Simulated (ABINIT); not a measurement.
ABINIT 10.0.3, DFT, PBE, plane waves, JTH v2.0 PBE PAW: PIr2, atoms displaced (from the phase in space group 225, mp-2082), 3 atoms. Basis and mesh were picked for this test and aren't claimed converged.

```
Property                                                            Value
----------------------------------------  -------------------------------
cell                                      3.93, 3.93, 3.93 Å; 60, 60, 60°
distance to the nearest atom                               2.34 to 2.38 Å
task                                                                  scf
ecut                                                                15 Ha
pawecutdg                                                           30 Ha
nband                                                                  24
k mesh (ngkpt)                                                      4×4×4
shiftk                                                              0×0×0
nstep                                                                 100
tolvrs                                                              1e-09
occopt                                                                  7
tsmear                                                           0.002 Ha
prtwf                                                                   0
prtden                                                                  0
paral_kgb                                                               1
ranks over k-points and spins (np_spkpt)                                2
ranks over bands (npband)                                               1
ranks over FFT planes (npfft)                                           1
bands a rank in one block (bandpp)                                     24
wfoptalg                                                              114
nline                                                         4 (default)
dielng                                                  1.07748 (default)
kptopt                                                        1 (default)
k-points after symmetry                                                36
bands                                                                  24
symmetry operations                                                     1
```

Settings of this run: diemac = 12, iscf = 17, diemix = 0.2, iprcel = 0, npulayit = 7; 2 ranks.

```tsv
iteration	deltaE (Ha)	residm	nres2
1	-1.608E+02	5.353E-04	1.046E+01
2	2.035E-02	1.876E-04	4.493E+00
3	1.232E-02	3.882E-03	4.253E-01
4	1.674E-03	5.986E-04	1.390E-02
5	1.070E-05	1.316E-03	1.311E-03
6	-1.434E-05	6.767E-05	4.938E-04
7	-1.058E-06	2.176E-04	6.017E-05
8	-1.054E-06	9.838E-05	6.806E-05
9	-3.559E-07	8.205E-05	9.783E-06
10	-3.253E-07	2.266E-06	5.281E-06
11	-1.990E-07	4.375E-07	3.354E-06
12	-1.275E-07	4.652E-08	2.128E-06
13	-8.133E-08	1.865E-08	1.362E-06
14	-5.204E-08	1.480E-09	8.713E-07
15	-3.331E-08	2.478E-10	5.576E-07
16	-2.132E-08	2.869E-11	3.569E-07
17	-1.365E-08	3.097E-10	2.284E-07
18	-8.734E-09	7.231E-12	1.462E-07
19	-5.589E-09	1.117E-10	9.356E-08
20	-3.578E-09	3.642E-12	5.988E-08
21	-2.289E-09	4.137E-11	3.832E-08
22	-1.464E-09	2.201E-12	2.453E-08
23	-9.390E-10	7.321E-12	1.570E-08
24	-6.001E-10	1.752E-12	1.005E-08
25	-3.849E-10	3.890E-12	6.429E-09
26	-2.442E-10	1.017E-12	4.115E-09
27	-1.586E-10	5.141E-12	2.633E-09
28	-9.987E-11	9.812E-13	1.685E-09
29	-6.423E-11	3.785E-12	1.079E-09
30	-4.098E-11	4.332E-13	6.903E-10
```

It converged after 30 SCF iterations.

Task: The cycle is slow. Which setting should be changed?

Result: One answer among several that fit: diemix = 0.7 (default) (10 SCF iterations), all else kept. The other changes of this size gave: diemix = 0.4 (14). The first change moves the result by: energy under 0.001 meV/atom, forces (largest component) under 0.001 meV/Å, pressure 0.0011 GPa. Counts are of single runs.
